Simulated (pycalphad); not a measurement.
All values are pycalphad results on the COST 507 light-alloy database (1999) (1 atm), not direct measurements. The data set is of 1999 and partly superseded. Amounts are mole fractions of atoms.

### Question
Give the equilibrium state of Al-0.22Li-8.92Mg (at.%) at 460 K.

### Answer
FCC_A1, fraction 0.844, with 0.26 Li, 3.4 Mg at.%; ALMG_BETA, fraction 0.156, with no Li, 38.9 Mg at.%.

### Question
Give the equilibrium state of Al-0.22Li-8.92Mg (at.%) at 880 K.

### Answer
```
T = 880.00 K, P = 101325 Pa, N = 1 mol of atoms
G = -37125 J/mol, H = 22979 J/mol, S = 68.30 J/(mol K)  (SER reference)
chemical potentials (J/mol): Al -34971, Li -95499, Mg -57629
phase             fraction      x(Al)      x(Li)      x(Mg)
LIQUID              0.6853     0.8844     0.0022     0.1134
FCC_A1              0.3147     0.9613     0.0022     0.0365
```

Database names, with the compositions (at.%) that they take in these runs: ALMG_BETA: Al 61 Mg 39. FCC_A1 is fcc. An entry "none" or "no" means that the model of the phase leaves that element out.
